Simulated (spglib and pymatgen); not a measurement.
Li5AuO4 in C2/m

Space group C2/m (No. 12); a = 4.6878 Å, b = 9.4115 Å, c = 4.6823 Å, α = γ = 90.00°, β = 102.61°

```csv
atom,site,symmetry,x,y,z
Li,4h,2,0.5000,0.2920,0.5000
Li,4g,2,0.0000,0.2827,0.0000
Li,2a,2/m,0.0000,0.0000,0.0000
Au,2d,2/m,0.0000,0.5000,0.5000
O,8j,1,0.2544,0.1480,0.2493
```

**Question.** What layers does a cut along (110) meet, and what is the surface unit cell?

**Answer.** Surface mesh 4.682 Å × 5.257 Å, angle 95.6°, area 24.50 Å². The stacking repeats (up to a lateral shift) every 4.114 Å. Layers (atoms within 0.1 Å grouped), per mesh:

```
layer  height (Å)  atoms  formal charge  gap to next (Å)
-----  ----------  -----  -------------  ---------------
1            0.00     Li             +1             0.31
2            0.31     Li             +1             0.42
3            0.72      O             -2             0.44
4            1.16     Li             +1             0.44
5            1.60      O             -2             0.42
6            2.02     Li             +1             0.31
7            2.33     Li             +1             0.49
8            2.82      O             -2             0.40
9            3.22     Au             +3             0.40
10           3.62      O             -2             0.49
```

With formal charges Li +1, Au +3, O -2: every repeat unit of whole layers carries a dipole, Tasker type III (polar); the ideal cut needs charge compensation.

Coordinates from mp-1222442 of the Materials Project (computed, not measured). Worked out with spglib and pymatgen to 0.01 Å.
